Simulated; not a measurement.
**P on Cu(100): change of the work function**

How does P on the hollow site change the work function of Cu(100) as the layer fills?

Main program and level: unnamed code; plane-wave DFT, PBE, built-in PAW.

## 1. Set-up

The cell holds 4 atoms: 4 Cu. Its edges and angles: a = 2.553 Å, b = 2.553 Å, c = 23.415 Å, α = 90.0°, β = 90.0°, γ = 90.0°. Vacuum lies along c.

## 2. The clean slab

The bare slab comes first, as the zero from which every change is counted. The two lowest layers are held at bulk places and the upper ones relax. The dipole correction removes the false field that a one-sided slab makes across the periodic vacuum, so each face gets a flat vacuum level of its own.

input.yaml reads:

```yaml
crystal:
  lattice:
    - [2.5526554801, 0.0, 0.0]
    - [0.0, 2.5526554801, 0.0]
    - [0.0, 0.0, 23.415]
  atoms:
    - { symbol: Cu, position: [0.5, 0.5, 0.3843689942] }
    - { symbol: Cu, position: [0.0, 0.0, 0.4614563314] }
    - { symbol: Cu, position: [0.5, 0.5, 0.5385436686] }
    - { symbol: Cu, position: [0.0, 0.0, 0.6156310058] }
kpoints:
  mp_grid: { grid: [12, 12, 1] }
hamiltonian:
  xc: pbe
scf:
  occupations: { method: fermi_dirac, width: 0.1 }
  convergence: { dr2_threshold: 1.0e-08 }
efield:
  axis: 3
  dipole_correction: true
  ramp_position: 0.97
  ramp_width: 0.06
relax:
  f_tol: 0.02
  max_steps: 60
  constraints: [{ sites: [0, 1] }]
output:
  write_potential: true
  write_density: true
  volumetric_format: npy
```

Started as:

```console
$ dft run input.yaml --threads 4 --pin off --max-ram 16384MiB --backend cpu --events-out ev --progress --plain --runs-dir out
```

Numbers of over 12 decimals in the logs are rounded to 6 here.

What it wrote:

```text
Engine: dft, aarch64-unknown-linux-gnu
Pseudopotentials: kind: paw
Pseudopotential: Cu, paw, valence charge 19, recommended cutoff 420 eV (normal), Cu.paw
Functional definition: PBE
  parameter kappa = 0.804
  parameter beta = 0.066725
  exchange = pbe_x(kappa = kappa, mu = beta*pi^2/3)
  correlation = pbe_c(beta = beta)
Crystal: 4 atoms, lattice volume = 152.573 Å³
Basis set: ecut = 420 eV, 3011 PW (Γ), exchange–correlation on 36×36×320 points (8 copies of the dense FFT grid, shifted against one another)
Bands: 46, of which v1, the nominal top of the filled ones, is band 38 counted from 1 (37 counted from 0)
Symmetry: 8 space group operations
k-points: 28 of 144
Non-local potential: Cu, projectors of the file, l = 0: 3, l = 1: 2, l = 2: 3, l = 3: 1
PAW form: soft (Blöchl's): semilocal exchange-correlation on the pseudo side does not see the compensation charge
PAW one-centre angular grid: Cu, 590 points (default); XC on 64 Gauss nodes
Initial density: superposition of atomic densities (neutral atoms: chi_scale 0, normalization atom), corrected by the library's trained network
Initial wavefunctions: pseudopotential atomic-orbital guess
Functional: x = pbe(κ = 0.804, μ = 0.219515), c = pbe(β = 0.066725)
SCF iter   1: F=—  HF=-26499.487320 eV  |F-HF|=—  |Δ(HF+E_count)|=         —  Δρ=1.44e-3  dr2=1.11e-2  ethr=1.77e-3  p=-0.000 e·Å  D=-7.17e-15 V/Å  ΔV_dip=0.00 eV  dr2_dipole=9.36e-9  V_vac-E_F(+/−)=4.49/4.49 eV  ⟨swp⟩=8.7  Hψ=5648  notcnv=0  defer=4
efield: sawtooth ramp at fractional position 0.9700 (set: `efield.ramp_position`, or a place that a band, a saddle search or an elastic batch's reference lends), width 0.0600; the density the first Hamiltonian is built on has a dipole p = -0.000 e·Å; the dipole correction subtracts the counter field D = -7.17e-15 V/Å, which shifts the + side's vacuum level by +0.00 eV against the − side's; the planar-averaged density in the ramp window peaks in size at 3.2e-5 e/Å³
preconditioner: auto → LDOS  [metal: Δε(μ)=0.060 eV  Ē_g=8.062 eV  σ=0.100 eV  W_gap=0.15  n_scr=18 (ndim 8)  ℏωp=19.9 eV  f_vac=0.639  D(μ)=1.29/eV (n_scr^D=8)  β→1.0]
SCF iter   2: F=—  HF=-26499.492234 eV  |F-HF|=—  |Δ(HF+E_count)|=   4.91e-3  Δρ=1.83e-3  dr2=4.23e-3  ethr=1.46e-5  p=-0.000 e·Å  D=-6.15e-6 V/Å  ΔV_dip=0.00 eV  dr2_dipole=8.99e-8  V_vac-E_F(+/−)=4.58/4.58 eV  ⟨swp⟩=2.9  Hψ=2867  notcnv=0  defer=39
SCF iter   3: F=—  HF=-26499.491934 eV  |F-HF|=—  |Δ(HF+E_count)|=   3.00e-4  Δρ=1.46e-3  dr2=1.64e-3  ethr=5.57e-6  p=-0.000 e·Å  D=-3.99e-5 V/Å  ΔV_dip=0.00 eV  dr2_dipole=2.09e-7  V_vac-E_F(+/−)=4.57/4.57 eV  ⟨swp⟩=2.5  Hψ=2210  notcnv=0  defer=39
SCF iter   4: F=—  HF=-26499.491508 eV  |F-HF|=—  |Δ(HF+E_count)|=   4.25e-4  Δρ=1.91e-4  dr2=1.24e-4  ethr=2.16e-6  p=0.000 e·Å  D=2.29e-5 V/Å  ΔV_dip=-0.00 eV  dr2_dipole=3.76e-9  V_vac-E_F(+/−)=4.57/4.57 eV  ⟨swp⟩=2.0  Hψ=1832  notcnv=0  defer=39
SCF iter   5: F=—  HF=-26499.491515 eV  |F-HF|=—  |Δ(HF+E_count)|=   6.70e-6  Δρ=1.10e-4  dr2=2.44e-5  ethr=1.63e-7  p=-0.000 e·Å  D=-1.13e-5 V/Å  ΔV_dip=0.00 eV  dr2_dipole=1.49e-9  V_vac-E_F(+/−)=4.58/4.58 eV  ⟨swp⟩=2.1  Hψ=1761  notcnv=0  defer=39
SCF iter   6: F=—  HF=-26499.491522 eV  |F-HF|=—  |Δ(HF+E_count)|=   7.00e-6  Δρ=1.05e-4  dr2=1.04e-5  ethr=3.21e-8  p=0.000 e·Å  D=2.18e-5 V/Å  ΔV_dip=-0.00 eV  dr2_dipole=1.22e-8  V_vac-E_F(+/−)=4.58/4.58 eV  ⟨swp⟩=2.0  Hψ=1843  notcnv=0  defer=39
SCF iter   7: F=—  HF=-26499.491515 eV  |F-HF|=—  |Δ(HF+E_count)|=   7.04e-6  Δρ=2.78e-5  dr2=8.10e-7  ethr=1.37e-8  p=0.000 e·Å  D=4.93e-6 V/Å  ΔV_dip=-0.00 eV  dr2_dipole=2.35e-11  V_vac-E_F(+/−)=4.58/4.58 eV  ⟨swp⟩=2.1  Hψ=1733  notcnv=0  defer=39
SCF iter   8: F=—  HF=-26499.491526 eV  |F-HF|=—  |Δ(HF+E_count)|=   1.13e-5  Δρ=2.01e-5  dr2=4.10e-7  ethr=1.07e-9  p=0.000 e·Å  D=3.53e-6 V/Å  ΔV_dip=-0.00 eV  dr2_dipole=2.39e-9  V_vac-E_F(+/−)=4.58/4.58 eV  ⟨swp⟩=2.0  Hψ=1851  notcnv=0  defer=39
SCF iter   9: F=—  HF=-26499.491526 eV  |F-HF|=—  |Δ(HF+E_count)|=   1.27e-7  Δρ=8.58e-6  dr2=8.09e-8  ethr=5.39e-10  p=0.000 e·Å  D=5.33e-7 V/Å  ΔV_dip=-0.00 eV  dr2_dipole=3.71e-10  V_vac-E_F(+/−)=4.58/4.58 eV  ⟨swp⟩=2.0  Hψ=1812  notcnv=0  defer=39
SCF iter  10: F=-26499.491526 eV  HF=-26499.491526 eV  |F-HF|=5.55e-8  |Δ(HF+E_count)|=   3.77e-8  Δρ=1.16e-6  dr2=1.64e-9  ethr=1.32e-11  p=0.000 e·Å  D=2.47e-7 V/Å  ΔV_dip=-0.00 eV  dr2_dipole=7.83e-12  V_vac-E_F(+/−)=4.58/4.58 eV  ⟨swp⟩=8.1  Hψ=9194  notcnv=0
SCF 1 converged in 10 iterations: F = -26499.491526 eV  dr2 = 1.64e-9
  greatest PAW one-centre occupation: 1.000 electrons in one spin orbital (limit 2), on the Cu atom at site 3 (counted from 0), in its partial waves of l = 0
relax step   1: F+E_penalty+E_count = -26499.49152650 eV  Δ(F+E_penalty+E_count) = +0.000e0 eV  max|allowed force component| = 2.181e-1 eV/Å  Δτ_max = 0.0000 Å  (10 SCF iters, accepted)
Initial density: handed on by an earlier stage of this run
Initial wavefunctions: those handed on with the density
iter 1 solved again at ethr=4.94e-7 eV; its pass at ethr=3.10e-3 eV (dr2=3.76e-4 eV) is discarded
SCF iter   1: F=—  HF=-26499.493642 eV  |F-HF|=—  |Δ(HF+E_count)|=         —  Δρ=7.18e-4  dr2=3.81e-4  ethr=4.94e-7  p=0.000 e·Å  D=6.55e-7 V/Å  ΔV_dip=-0.00 eV  dr2_dipole=5.33e-7  V_vac-E_F(+/−)=4.58/4.58 eV  ⟨swp⟩=2.8  Hψ=4247  notcnv=0  defer=52
efield: sawtooth ramp at fractional position 0.9700 (set: `efield.ramp_position`, or a place that a band, a saddle search or an elastic batch's reference lends), width 0.0600; the density the first Hamiltonian is built on has a dipole p = 0.000 e·Å; the dipole correction subtracts the counter field D = 6.55e-7 V/Å, which shifts the + side's vacuum level by -0.00 eV against the − side's; the planar-averaged density in the ramp window peaks in size at 2.3e-5 e/Å³
preconditioner: auto → LDOS  [metal: Δε(μ)=0.090 eV  Ē_g=8.129 eV  σ=0.100 eV  W_gap=0.22  n_scr=18 (ndim 8)  ℏωp=19.9 eV  f_vac=0.638  D(μ)=1.28/eV (n_scr^D=8)  β→1.0]
SCF iter   2: F=—  HF=-26499.493463 eV  |F-HF|=—  |Δ(HF+E_count)|=   1.80e-4  Δρ=1.93e-4  dr2=8.92e-5  ethr=4.94e-7  p=0.000 e·Å  D=2.69e-4 V/Å  ΔV_dip=-0.01 eV  dr2_dipole=1.27e-5  V_vac-E_F(+/−)=4.58/4.58 eV  ⟨swp⟩=2.1  Hψ=2198  notcnv=0  defer=52
SCF iter   3: F=—  HF=-26499.493458 eV  |F-HF|=—  |Δ(HF+E_count)|=   4.73e-6  Δρ=1.84e-4  dr2=3.53e-5  ethr=1.17e-7  p=0.000 e·Å  D=1.03e-4 V/Å  ΔV_dip=-0.00 eV  dr2_dipole=5.88e-7  V_vac-E_F(+/−)=4.58/4.58 eV  ⟨swp⟩=2.0  Hψ=1859  notcnv=0  defer=52
SCF iter   4: F=—  HF=-26499.493455 eV  |F-HF|=—  |Δ(HF+E_count)|=   2.82e-6  Δρ=9.12e-5  dr2=8.65e-6  ethr=4.64e-8  p=0.000 e·Å  D=1.63e-4 V/Å  ΔV_dip=-0.00 eV  dr2_dipole=1.04e-7  V_vac-E_F(+/−)=4.58/4.58 eV  ⟨swp⟩=2.0  Hψ=1849  notcnv=0  defer=52
SCF iter   5: F=—  HF=-26499.493458 eV  |F-HF|=—  |Δ(HF+E_count)|=   3.12e-6  Δρ=2.20e-5  dr2=5.03e-7  ethr=1.14e-8  p=0.000 e·Å  D=1.56e-4 V/Å  ΔV_dip=-0.00 eV  dr2_dipole=1.16e-8  V_vac-E_F(+/−)=4.58/4.58 eV  ⟨swp⟩=2.0  Hψ=1786  notcnv=0  defer=52
SCF iter   6: F=—  HF=-26499.493458 eV  |F-HF|=—  |Δ(HF+E_count)|=   2.31e-7  Δρ=1.23e-5  dr2=1.50e-7  ethr=6.62e-10  p=0.000 e·Å  D=1.63e-4 V/Å  ΔV_dip=-0.00 eV  dr2_dipole=2.72e-9  V_vac-E_F(+/−)=4.58/4.58 eV  ⟨swp⟩=2.0  Hψ=1850  notcnv=0  defer=52
SCF iter   7: F=-26499.493458 eV  HF=-26499.493458 eV  |F-HF|=7.91e-9  |Δ(HF+E_count)|=   8.22e-8  Δρ=2.24e-6  dr2=5.36e-9  ethr=1.32e-11  p=0.000 e·Å  D=1.65e-4 V/Å  ΔV_dip=-0.00 eV  dr2_dipole=5.96e-12  V_vac-E_F(+/−)=4.58/4.58 eV  ⟨swp⟩=8.1  Hψ=9402  notcnv=0
SCF 2 converged in 7 iterations: F = -26499.493458 eV  dr2 = 5.36e-9
  greatest PAW one-centre occupation: 1.000 electrons in one spin orbital (limit 2), on the Cu atom at site 0 (counted from 0), in its partial waves of l = 0
relax step   2: F+E_penalty+E_count = -26499.49345845 eV  Δ(F+E_penalty+E_count) = -1.932e-3 eV  max|allowed force component| = 1.395e-1 eV/Å  Δτ_max = 0.0117 Å  (7 SCF iters, accepted)
SCF iter   1: F=—  HF=-26499.495296 eV  |F-HF|=—  |Δ(HF+E_count)|=         —  Δρ=1.19e-3  dr2=9.92e-4  ethr=1.36e-5  p=0.000 e·Å  D=1.65e-4 V/Å  ΔV_dip=-0.00 eV  dr2_dipole=3.18e-9  V_vac-E_F(+/−)=4.58/4.58 eV  ⟨swp⟩=3.2  Hψ=3121  notcnv=0  defer=52
efield: sawtooth ramp at fractional position 0.9700 (set: `efield.ramp_position`, or a place that a band, a saddle search or an elastic batch's reference lends), width 0.0600; the density the first Hamiltonian is built on has a dipole p = 0.000 e·Å; the dipole correction subtracts the counter field D = 1.65e-4 V/Å, which shifts the + side's vacuum level by -0.00 eV against the − side's; the planar-averaged density in the ramp window peaks in size at 2.2e-5 e/Å³
preconditioner: auto → LDOS  [metal: Δε(μ)=0.088 eV  Ē_g=8.129 eV  σ=0.100 eV  W_gap=0.21  n_scr=18 (ndim 8)  ℏωp=19.9 eV  f_vac=0.638  D(μ)=1.29/eV (n_scr^D=8)  β→1.0]
SCF iter   2: F=—  HF=-26499.494825 eV  |F-HF|=—  |Δ(HF+E_count)|=   4.71e-4  Δρ=3.85e-4  dr2=2.55e-4  ethr=1.31e-6  p=0.000 e·Å  D=5.86e-4 V/Å  ΔV_dip=-0.01 eV  dr2_dipole=3.47e-5  V_vac-E_F(+/−)=4.57/4.58 eV  ⟨swp⟩=2.0  Hψ=2546  notcnv=0  defer=52
SCF iter   3: F=—  HF=-26499.494799 eV  |F-HF|=—  |Δ(HF+E_count)|=   2.58e-5  Δρ=4.05e-4  dr2=1.71e-4  ethr=3.36e-7  p=0.000 e·Å  D=4.58e-4 V/Å  ΔV_dip=-0.01 eV  dr2_dipole=3.20e-6  V_vac-E_F(+/−)=4.57/4.58 eV  ⟨swp⟩=2.2  Hψ=2080  notcnv=0  defer=52
SCF iter   4: F=—  HF=-26499.494776 eV  |F-HF|=—  |Δ(HF+E_count)|=   2.40e-5  Δρ=6.85e-5  dr2=6.36e-6  ethr=2.25e-7  p=0.000 e·Å  D=4.56e-4 V/Å  ΔV_dip=-0.01 eV  dr2_dipole=2.49e-7  V_vac-E_F(+/−)=4.57/4.58 eV  ⟨swp⟩=2.0  Hψ=1803  notcnv=0  defer=52
SCF iter   5: F=—  HF=-26499.494796 eV  |F-HF|=—  |Δ(HF+E_count)|=   2.04e-5  Δρ=2.59e-5  dr2=9.69e-7  ethr=8.37e-9  p=0.000 e·Å  D=4.76e-4 V/Å  ΔV_dip=-0.01 eV  dr2_dipole=9.11e-8  V_vac-E_F(+/−)=4.57/4.58 eV  ⟨swp⟩=2.9  Hψ=1992  notcnv=0  defer=52
SCF iter   6: F=—  HF=-26499.494796 eV  |F-HF|=—  |Δ(HF+E_count)|=   1.95e-7  Δρ=7.49e-6  dr2=6.43e-8  ethr=1.27e-9  p=0.000 e·Å  D=4.75e-4 V/Å  ΔV_dip=-0.01 eV  dr2_dipole=4.70e-9  V_vac-E_F(+/−)=4.57/4.58 eV  ⟨swp⟩=2.0  Hψ=1717  notcnv=0  defer=52
SCF iter   7: F=—  HF=-26499.494796 eV  |F-HF|=—  |Δ(HF+E_count)|=   2.25e-7  Δρ=3.81e-6  dr2=1.47e-8  ethr=1.32e-11  p=0.000 e·Å  D=4.89e-4 V/Å  ΔV_dip=-0.01 eV  dr2_dipole=1.12e-10  V_vac-E_F(+/−)=4.57/4.58 eV  ⟨swp⟩=9.8  Hψ=9018  notcnv=0
SCF iter   8: F=—  HF=-26499.494796 eV  |F-HF|=—  |Δ(HF+E_count)|=   7.59e-8  Δρ=3.61e-6  dr2=1.52e-8  ethr=1.32e-11  p=0.000 e·Å  D=4.94e-4 V/Å  ΔV_dip=-0.01 eV  dr2_dipole=3.72e-10  V_vac-E_F(+/−)=4.57/4.58 eV  ⟨swp⟩=9.1  Hψ=8386  notcnv=0
SCF iter   9: F=-26499.494796 eV  HF=-26499.494796 eV  |F-HF|=1.08e-9  |Δ(HF+E_count)|=   1.26e-8  Δρ=1.23e-6  dr2=2.58e-9  ethr=1.32e-11  p=0.000 e·Å  D=4.96e-4 V/Å  ΔV_dip=-0.01 eV  dr2_dipole=1.01e-10  V_vac-E_F(+/−)=4.57/4.58 eV  ⟨swp⟩=6.8  Hψ=8438  notcnv=0
SCF 3 converged in 9 iterations: F = -26499.494796 eV  dr2 = 2.58e-9
relax step   3: F+E_penalty+E_count = -26499.49479638 eV  Δ(F+E_penalty+E_count) = -1.338e-3 eV  max|allowed force component| = 2.096e-3 eV/Å  Δτ_max = 0.0196 Å  (9 SCF iters, accepted)
NSCF: frozen V_eff on 28 k-points
the band table was solved once a step of the walk had ended and its energy, with any forces and stress, was formed, with the checks that follow a solve (6803 applications of the Hamiltonian). They found nothing against the state; the energy, forces and stress were not computed again (output.eigenvalues in the input reference)
WARN: The output density's exchange-correlation potential varies sharply where the density is thin. Do not read a vacuum level from v_tot or v_xc, or from such a field of the output density. On a cell that repeats whose density bears no net charge and no dipole along the vacuum's axis use v_es (v_loc + v_h of the components); under efield.dipole_correction with no amplitude use v_es + v_field, which holds any externa [...]
SCF converged after 9 iterations
Free energy (F): -26499.494796 eV
Harris-Foulkes:  -26499.494796 eV  (|F-HF|=1.08e-9)
Internal energy: -26499.450325 eV  (E = F + TS)
E sigma→0 (E₀):  -26499.472561 eV
Entropy (-TS):   -0.044472 eV (-11.118 meV/atom)
Fermi energy:    2.077824 eV
Dipole field:    D = 0.000480 V/Å  (p = 0.000405 e·Å, saw-weighted, corrected)
Work function:   Φ+ = 4.5707 eV   Φ− = 4.5819 eV
Levels:          The Fermi level and band energies are counted from a zero that moves with the ramp; work functions are not
--- Per-component energies (eV) ---
  E_band       = -2536.166481
  E_kinetic    = 1198.309528
  E_local      = -168854.316736  (includes V_loc(G=0)·N_el)
  E_nonlocal   = 1567.140432
  E_hartree    = 82915.850747
  E_xc         = -355.051919
  E_vxc        = -457.887175  (∫ρ·V_xc dr)
  E_paw        = -6658.907342  (= ΣΔE_a)
  E_vpaw       = -1821.114881  (= ΣTr[D̂ρ^β])
  E_aug_tail   = 0.001125  (compensation charges beyond the density's cutoff)
  E_efield     = 0.000000  (sawtooth field / dipole correction)
  E_vefield    = -0.000313  (∫n·V_field dr)
  E_ewald      = 63687.523840
  E_smearing   = -0.044472  (= −TS)
  E_closure    = -0.000000  (closes the sum)
  Σ components = -26499.494796   (vs F -26499.494796, Δ=0.00e0)
--- Forces (eV/Å), atoms counted from 1 ---
  atom   1  Cu     0.00000000     0.00000000     0.10441413
  atom   2  Cu    -0.00000000     0.00000000    -0.10661282
  atom   3  Cu     0.00000000     0.00000000     0.00010979
  atom   4  Cu     0.00000000     0.00000000     0.00209603
  max |Σ_I F_I| component: 7.12e-6 eV/Å
--- Band table (eV; the first three rows and the last of 28) ---
  k-point 0: bands = [... 34 lower, 0.3997, 0.6183, 0.6474, 0.6474, 0.6479, 1.6164, 3.1949, 6.4525, ... 4 higher]
  k-point 1: bands = [... 34 lower, 0.4671, 0.5052, 0.5494, 0.6055, 0.6780, 1.9009, 3.5303, 6.6065, ... 4 higher]
  k-point 2: bands = [... 34 lower, 0.4625, 0.4862, 0.5546, 0.6159, 0.6727, 2.5350, 4.3478, 7.0666, ... 4 higher]
  k-point 27: bands = [... 34 lower, 1.0039, 1.0231, 4.5597, 4.5597, 6.7457, 6.7457, 9.5125, 9.5174, ... 4 higher]
--- Relaxed structure (3 steps of the walk, 3 accepted, 0 SCFs on fresh bases) ---
  F+E_penalty+E_count = -26499.49479638 eV   max|allowed force component| = 2.096e-3 eV/Å
  atoms:
    - { symbol: Cu, position: [0.5, 0.5, 0.384369] }
    - { symbol: Cu, position: [0.0, 0.0, 0.461456] }
    - { symbol: Cu, position: [0.5, 0.5, 0.539882] }
    - { symbol: Cu, position: [0, 0.0, 0.615758] }
```

It took 20 s on 4 threads of Arm Neoverse V1, shared host; peak memory 0.5 GiB; 74 s of CPU time.

The steps of the relaxation:

```tsv
step	energy less that of the first step (eV)	largest force component (eV/Å)
1	0.0000	0.2181
2	-0.0019	0.1395
3	-0.0033	0.0021
```

Forces are held to the 8 operations that the run works with; a distortion that breaks them can't arise in this run.

The atoms that moved most (Å):

```tsv
atom	dx	dy	dz	length
Cu3	0.000	0.000	0.031	0.031
```

This step gave:

| Item | Value |
| --- | --- |
| energy at zero smearing | -26499.4726 eV |
| work function, upper face | 4.571 eV |
| dipole along the normal | 4.05e-4 e·Å |

Running mean over 1.805 Å of the planar mean; the ramp of the sawtooth is left out. Table of electron's electrostatic potential energy less the Fermi level by z:

```tsv
z (Å)	electron's electrostatic potential energy less the Fermi level (eV)
3.0	4.58
3.5	4.58
4.0	4.58
4.5	4.58
5.0	4.58
5.5	4.57
6.0	4.54
6.5	4.45
7.0	4.10
7.5	2.70
8.0	-1.44
8.5	-6.20
9.0	-8.30
9.5	-8.63
10.0	-8.72
10.5	-8.78
11.0	-8.72
11.5	-8.54
12.0	-8.55
12.5	-8.77
13.0	-8.94
13.5	-9.00
14.0	-8.80
14.5	-8.20
15.0	-5.53
15.5	-0.619
16.0	3.08
16.5	4.18
17.0	4.46
17.5	4.54
18.0	4.56
18.5	4.57
19.0	4.57
19.5	4.57
20.0	4.57
```

The relaxation took 3 steps and lowered the energy by 0.0033 eV; the largest force on the free atoms ends at 0.0021 eV/Å.

The work function of the upper face is 4.57 eV.

(Part 1 of 4 ends here.)

[Logs are printed without paths, hosts, clocks, repeated set-up lines and the standing remarks that a program may print on its own settings, such as how far it seeks lower states.]

[Hosts, paths, dates, database ids (printed as entryN), source tags and the programs' standing remarks are cut or masked in the printed files.]

[Maps of the electrostatic potential energy from the program leave out the sawtooth potential of an applied field or a dipole correction, so their vacuum need not be flat; planar profiles and work functions include it.]
